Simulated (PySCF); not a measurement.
Gas-phase reaction: Sn(OH)2 ⇌ SnO + H2O

Method: PySCF energies plus ideal-gas RRHO corrections (1 bar). † marks an energy on the PBE0/def2-TZVP geometry and frequencies. CCSD(T) freezes the core. All species are closed-shell singlets. Sn: scalar-relativistic def2 core potential, no spin-orbit coupling. Sn(OH)2: computed as isolated molecules; such fragments, hydroxides, amides, oligomers or adducts are transient or little studied in the gas. CCSD(T) isn't extrapolated to the basis-set limit; its ΔH°(298 K) is 148.6 kJ in def2-SVP and 161.5 kJ in def2-TZVPP. The harmonic model lacks anharmonicity and excited electronic states, which grow with temperature; levels with a mode under 35 cm⁻¹ are left out. Internal rotation in Sn(OH)2 is treated as a harmonic vibration of one conformer, which makes the entropy rough. Warning, large T1 diagnostic: SnO (CCSD(T)/def2-SVP†, CCSD(T)/def2-TZVPP†).

ΔH° and ΔS° at 298 K: BLYP/def2-TZVP† 150 kJ, 126 J/K; CCSD(T)/def2-SVP† 149 kJ, 126 J/K; CCSD(T)/def2-TZVPP† 161 kJ, 126 J/K.

Question: With the heat capacities included, give log10 K (1 bar) at 600, 800, 1800, 2000, 2500 K from BLYP/def2-TZVP†, CCSD(T)/def2-SVP†, CCSD(T)/def2-TZVPP†.

Answer: 
```json
[
 {"T (K)": "600", "BLYP/def2-TZVP†": "-6.6", "CCSD(T)/def2-SVP†": "-6.5", "CCSD(T)/def2-TZVPP†": "-7.6"},
 {"T (K)": "800", "BLYP/def2-TZVP†": "-3.4", "CCSD(T)/def2-SVP†": "-3.3", "CCSD(T)/def2-TZVPP†": "-4.2"},
 {"T (K)": "1800", "BLYP/def2-TZVP†": "1.6", "CCSD(T)/def2-SVP†": "1.6", "CCSD(T)/def2-TZVPP†": "1.3"},
 {"T (K)": "2000", "BLYP/def2-TZVP†": "2.0", "CCSD(T)/def2-SVP†": "2.0", "CCSD(T)/def2-TZVPP†": "1.7"},
 {"T (K)": "2500", "BLYP/def2-TZVP†": "2.6", "CCSD(T)/def2-SVP†": "2.7", "CCSD(T)/def2-TZVPP†": "2.4"}
]
```
